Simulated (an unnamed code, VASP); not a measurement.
# TiTeS (1T-TiSTe bilayer, like faces together): VASP beside the unnamed code, part 2 of 2

One calculation is typed for both programs; each brings its own data sets. How far apart do they land? The structure shown is the start of the unnamed-code relaxation below; VASP solves that cell, so the two are compared at the walk's first step.

VASP 6.6.1 and the unnamed code.

So far: The starting structure; the unnamed code: relaxation, PBE with D4.

## Step 3: VASP: single point, PBE with D4, start cell

Level of this step: PBE with D4, no spin polarisation; plane waves and PAW (Te, Ti_sv, S) (VASP).

The same cell, functional, mesh and smearing now go to VASP, with its own data sets.

Lines of VASP's logs that name or quote its potential files are left out.

Contents of INCAR:

```
SYSTEM = TiTeS
PREC = Accurate
ENCUT = 400
EDIFF = 1E-06
NELM = 120
ISMEAR = -1
SIGMA = 0.05
LREAL = .FALSE.
ALGO = Normal
GGA = PE
IVDW = 13
NBANDS = 30
LASPH = .TRUE.
LORBIT = 11
LWAVE = .FALSE.
LCHARG = .FALSE.
ISIF = 2
LDIPOL = .TRUE.
IDIPOL = 3
DIPOL = 0.5 0.5 0.5
LVHAR = .TRUE.
GGA_COMPAT = .FALSE.
NELMDL = -8
KPAR = 2
```

Contents of POSCAR:

```
TiTeS
1.0
    3.5800000000      0.0000000000      0.0000000000
   -1.7900000000      3.1003710000      0.0000000000
    0.0000000000      0.0000000000     50.4434990000
Te Ti S
2 2 2
Direct
    0.6666666667      0.3333333333      0.4034216580
    0.0000000000      0.0000000000      0.5965783420
    0.0000000000      0.0000000000      0.4420328177
    0.3333333333      0.6666666667      0.5579671624
    0.3333333333      0.6666666667      0.4702637499
    0.6666666667      0.3333333333      0.5297362302
```

Contents of KPOINTS:

```
Automatic mesh
0
Gamma
12 12 1
0 0 0
```

PAW data sets: Te, Ti_sv and S (PBE family, release 64).

On the command line:

```
$ mpirun -np 2 vasp_std
```

Numbers of over 12 decimals in the logs are rounded to 6 here.

Output:

```text
[banner, memory and clock lines left out]
running    2 mpi-ranks, on    1 nodes
 distrk:  each k-point on    1 cores,    2 groups
 distr:  one band on    1 cores,    1 groups

 POSCAR found type information on POSCAR TeTiS
 POSCAR found :  3 types and       6 ions
 LDA part: xc-table for (Slater+PW92), standard interpolation
|                                                                             |
|           W    W    AA    RRRRR   N    N  II  N    N   GGGG   !!!           |
|           W    W   A  A   R    R  NN   N  II  NN   N  G    G  !!!           |
|           W    W  A    A  R    R  N N  N  II  N N  N  G       !!!           |
|           W WW W  AAAAAA  RRRRR   N  N N  II  N  N N  G  GGG   !            |
|           WW  WW  A    A  R   R   N   NN  II  N   NN  G    G                |
|           W    W  A    A  R    R  N    N  II  N    N   GGGG   !!!           |
|                                                                             |
|     One of the lattice vectors is very long (>50 A), but AMIN is rather     |
|     large. This can spoil convergence since charge sloshing might occur     |
|     along the long lattice vector. If problems with convergence are         |
|     observed, try to decrease AMIN to a smaller value (e.g. 0.01).          |
|     Note: This warning only applies if the self-consistency cycle is        |
|     used.                                                                   |
|                                                                             |

 POSCAR, INCAR and KPOINTS ok, starting setup
 FFT: planning ... GRIDC
 FFT: planning ... GRID_SOFT
 FFT: planning ... GRID
 WAVECAR not read
 entering main loop
       N       E                     dE             d eps       ncg     rms          rms(c)
DAV:   1     0.369559441657E+03    0.36956E+03   -0.18409E+04  1460   0.101E+03
DAV:   2     0.146291845522E+02   -0.35493E+03   -0.34603E+03  1554   0.286E+02
DAV:   3    -0.364767698464E+02   -0.51106E+02   -0.50662E+02  1680   0.101E+02
DAV:   4    -0.418482316492E+02   -0.53715E+01   -0.53507E+01  1712   0.308E+01
DAV:   5    -0.423278231451E+02   -0.47959E+00   -0.47938E+00  1556   0.680E+00
DAV:   6    -0.423343116280E+02   -0.64885E-02   -0.64879E-02  1672   0.120E+00
DAV:   7    -0.423344605627E+02   -0.14893E-03   -0.14893E-03  1660   0.178E-01
DAV:   8    -0.423344653994E+02   -0.48367E-05   -0.48366E-05  1680   0.289E-02    0.182E+01
DAV:   9    -0.407069936141E+02    0.16275E+01   -0.74267E+01  1552   0.519E+01    0.209E+01
DAV:  10    -0.369794313829E+02    0.37276E+01   -0.55604E+01  1600   0.456E+01    0.934E+00
DAV:  11    -0.361642263941E+02    0.81520E+00   -0.37982E+00  1420   0.113E+01    0.517E+00
DAV:  12    -0.362943858651E+02   -0.13016E+00   -0.47545E+00  1580   0.117E+01    0.502E+00
DAV:  13    -0.364828439875E+02   -0.18846E+00   -0.55898E+00  1628   0.751E+00    0.617E+00
DAV:  14    -0.360124241725E+02    0.47042E+00   -0.33545E+00  1620   0.784E+00    0.171E+00
[...]
DAV:  28    -0.359810380328E+02   -0.11754E-04   -0.18258E-06   842   0.987E-03    0.132E-02
DAV:  29    -0.359810495328E+02   -0.11500E-04   -0.78850E-07   570   0.472E-03    0.885E-03
DAV:  30    -0.359810766912E+02   -0.27158E-04   -0.14436E-06   742   0.519E-03    0.353E-03
DAV:  31    -0.359810891941E+02   -0.12503E-04   -0.10104E-06   706   0.485E-03    0.245E-03
DAV:  32    -0.359810907411E+02   -0.15471E-05   -0.26930E-07   570   0.329E-03    0.122E-03
DAV:  33    -0.359810945129E+02   -0.37717E-05   -0.19294E-07   570   0.213E-03    0.120E-03
DAV:  34    -0.359810975792E+02   -0.30663E-05   -0.12907E-07   588   0.182E-03    0.115E-03
DAV:  35    -0.359810983040E+02   -0.72475E-06   -0.52371E-08   570   0.100E-03
   1 F= -.37718014E+02 E0= -.37707321E+02  d E =-.213872E-01
```

From OUTCAR (step 3):

```text
ion  position               nearest neighbor table
   1  0.667  0.333  0.403-   3 2.84   3 2.84   3 2.84
   2  0.000  0.000  0.597-   4 2.84   4 2.84   4 2.84
   3  0.000  0.000  0.442-   5 2.51   5 2.51   5 2.51   1 2.84   1 2.84   1 2.84
   4  0.333  0.667  0.558-   6 2.51   6 2.51   6 2.51   2 2.84   2 2.84   2 2.84
   5  0.333  0.667  0.470-   3 2.51   3 2.51   3 2.51
   6  0.667  0.333  0.530-   4 2.51   4 2.51   4 2.51

  LATTYP: Found a hexagonal cell.
 ALAT       =     3.5800000000
 C/A-ratio  =    14.0903628492

 Subroutine GETGRP returns: Found  6 space group operations
 (whereof  6 operations were pure point group operations)

The static configuration has the point symmetry C_3v.

 Found     19 irreducible k-points:

   k-points           NKPTS =     19   k-points in BZ     NKDIM =     19   number of bands    NBANDS=     30

   dimension x,y,z NGX =    24 NGY =   24 NGZ =  336
   dimension x,y,z NGXF=    48 NGYF=   48 NGZF=  672

   ENCUT  =  400.0 eV  29.40 Ry    5.42 a.u.   5.84  5.84 82.26*2*pi/ulx,y,z

   NELECT =      48.0000    total number of electrons

 k-points in reciprocal lattice and weights: Automatic mesh
   0.00000000  0.00000000  0.00000000       0.007
   0.08333333  0.00000000  0.00000000       0.042
   0.16666667  0.00000000  0.00000000       0.042
   0.25000000 -0.00000000  0.00000000       0.042
   0.33333333  0.00000000  0.00000000       0.042
   0.41666667 -0.00000000  0.00000000       0.042
   0.50000000 -0.00000000  0.00000000       0.021
   0.08333333  0.08333333  0.00000000       0.042
   0.16666667  0.08333333  0.00000000       0.083
[...]
0.33333333  0.25000000  0.00000000       0.083
   0.33333333  0.33333333  0.00000000       0.014

 dipolmoment           0.000000      0.000000     -0.000207 electrons x Angstroem

 average (electrostatic) potential at core
       1 -96.2001       2 -96.2017       3 -83.8082       4 -83.8080       5 -93.3271
       6 -93.3209

 E-fermi :  -1.9375

 k-point     1 :       0.0000    0.0000    0.0000
  band No.  band energies     occupation
    ...
     16      -4.2112      2.00000
     17      -4.2112      2.00000
     18      -4.1605      2.00000
     19      -4.1605      2.00000
     20      -3.5842      2.00000
     21      -1.5338      0.00062
     22      -1.5338      0.00062
     23      -1.5292      0.00057
     24      -1.5292      0.00057
     25      -1.3540      0.00002
    ...

 k-point     2 :       0.0833    0.0000    0.0000
  band No.  band energies     occupation
    ...
     18      -4.1513      2.00000
     19      -3.8539      2.00000
     20      -3.4799      2.00000
     21      -2.0230      1.69362
     22      -1.9789      1.39234
     23      -1.7687      0.06615
     24      -1.7423      0.03954
     25      -1.4374      0.00009
     26      -1.3397      0.00001
     27      -0.8725      0.00000
    ...

 k-point     3 :       0.1667    0.0000    0.0000
  band No.  band energies     occupation
    ...
     20      -3.4834      2.00000
     21      -3.0544      2.00000
     22      -3.0132      2.00000
     23      -2.1006      1.92623
     24      -2.0722      1.87333
     25      -1.5361      0.00065
     26      -1.4929      0.00028
     27      -0.8032      0.00000
     28      -0.6564      0.00000
     29      -0.6018      0.00000
    ...

  DFT-D4 for vdW energy calculation

  Edisp (eV):   -1.73692

  Total      -4.89263    -4.89263    -7.47643     0.00000     0.00000     0.00000
  in kB     -14.00073   -14.00073   -21.39455     0.00000     0.00000     0.00000
  external pressure =      -16.47 kB  Pullay stress =        0.00 kB

  energy-cutoff  :      400.00
  volume of cell :      559.89
      direct lattice vectors                 reciprocal lattice vectors
     3.580000000  0.000000000  0.000000000     0.279329609  0.161271022  0.000000000
    -1.790000000  3.100371000  0.000000000     0.000000000  0.322542044  0.000000000
     0.000000000  0.000000000 50.443499000     0.000000000  0.000000000  0.019824160

 POSITION                                       TOTAL-FORCE (eV/Angst)
 -----------------------------------------------------------------------------------
      1.79000      1.03346     20.35000         0.000000      0.000000      0.640475
      0.00000      0.00000     30.09350        -0.000000     -0.000000     -0.645781
      0.00000      0.00000     22.29768        -0.000000      0.000000      1.016319
     -0.00000      2.06691     28.14582         0.000000     -0.000000     -0.996904
     -0.00000      2.06691     23.72175         0.000000      0.000000     -1.630171
      1.79000      1.03346     26.72175        -0.000000      0.000000      1.616062
 -----------------------------------------------------------------------------------
    total drift:                                0.000000     -0.000000     -0.000728

  FREE ENERGIE OF THE ION-ELECTRON SYSTEM (eV)
  ---------------------------------------------------
  free  energy   TOTEN  =       -37.7180140821 eV

  energy  without entropy=      -37.6966269231  energy(sigma->0) =      -37.70732050

 vacuum level on the upper side and lower side of the slab         2.720         2.723

 total charge
# of ion       s       p       d       tot
------------------------------------------
    1        1.393   1.958   0.036   3.387
    2        1.393   1.958   0.036   3.387
    3        2.163   6.123   1.792  10.078
    4        2.163   6.123   1.792  10.078
    5        1.355   2.328   0.000   3.683
    6        1.355   2.329   0.000   3.683
--------------------------------------------------
tot          9.821  20.818   3.657  34.296

[... 3 further parts left out ...]
```

## Step 4: Side by side

Known differences besides the potentials themselves: the unnamed code cuts the interaction across the vacuum, VASP repeats the sheet with a dipole correction (LDIPOL); the data sets hold 68 valence electrons in the unnamed code (on its default PAW (the set named soft_2) files) and 48 in VASP; the cutoff is 420 eV in the unnamed code and 400 eV in VASP. Total energies have different zeros and are not compared.

Forces (eV/Å; atoms numbered as in POSCAR):

```tsv
atom	unnamed code x, y, z	VASP x, y, z
Te1	0.000, 0.000, 0.655	0.000, 0.000, 0.640
Te2	0.000, 0.000, -0.660	0.000, 0.000, -0.646
Ti3	0.000, 0.000, 1.015	0.000, 0.000, 1.016
Ti4	0.000, 0.000, -0.996	0.000, 0.000, -0.997
S5	0.000, 0.000, -1.637	0.000, 0.000, -1.630
S6	0.000, 0.000, 1.623	0.000, 0.000, 1.616
```

The forces differ by 5.4 meV/Å r.m.s., which is 0.8 % of the r.m.s. force of 0.672 eV/Å (both taken over all components). Where the cell holds vacuum, a pressure given here is an average over it and none of the material.

## Step 5: Summary of results

```yaml
r_m_s_force_difference_single_point_pbe_with_d4_start_cell: 0.80 % of the r.m.s. force
```

What this shows: The r.m.s. force difference is 0.80 % of the r.m.s. force (single point, PBE with D4, start cell), within the 3 % picked in this series as the mark of a large difference. The data sets hold unlike numbers of valence electrons (68 in the unnamed code and 48 in VASP), so part of the differences may come from the potentials. Such differences can come from data sets, numerical settings and the points named under the comparisons, not from the functional's error against experiment.

[Lines on the potential files, build, host, timing and source positions are cut from VASP's logs without a mark.]

[Logs are printed without paths, hosts, clocks, repeated set-up lines and the standing remarks that a program may print on its own settings, such as how far it seeks lower states.]

[Hosts, paths, dates, database ids (printed as entryN), source tags and the programs' standing remarks are cut or masked in the printed files.]

[VASP runs that did not converge can be left out without a line of their own.]
